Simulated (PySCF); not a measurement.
Gas-phase reaction: 3 BF2OH + B3O3H3 + 2 HO2 → 2 BF3.H2O + 4 HBO2

Method: PySCF energies (xtb for GFN2) plus ideal-gas RRHO corrections (1 bar). † marks an energy on the PBE0/def2-TZVP geometry and frequencies; other levels use their own. 6-31G* has spherical d functions here. Open shells (unrestricted): HO2 (multiplicity 2); the rest are closed-shell singlets. GFN2 has no spin-polarisation term. B3LYP is the form with VWN-RPA correlation. Adducts (BF3.H2O) have no counterpoise correction, and HF, PBE, BLYP, B3LYP and PBE0 lack dispersion. BF2OH, BF3.H2O: computed as isolated molecules; such fragments, hydroxides, amides, oligomers or adducts are transient or little studied in the gas. The harmonic model lacks anharmonicity and excited electronic states, which grow with temperature; levels with a mode under 35 cm⁻¹ are left out. Internal rotation in BF2OH, BF3.H2O is treated as a harmonic vibration of one conformer, which makes the entropy rough.

| level | ΔE electronic, kJ | ΔH°(298 K), kJ | ΔS°(298 K), J/K | ΔG°(1400 K), kJ |
|---|---|---|---|---|
| B3LYP/6-31G* | -449 | -444 | 49 | -538 |
| GFN2-xTB | -807 | -797 | 55 | -896 |
| PBE0/def2-QZVP† | -518 | -511 | 50 | -607 |
| LDA/def2-TZVP† | -558 | -551 | 50 | -647 |
| ωB97X-V/def2-TZVP† | -496 | -489 | 50 | -585 |
ΔH° is lowest at GFN2-xTB and highest at B3LYP/6-31G*. No reference value is set beside these.
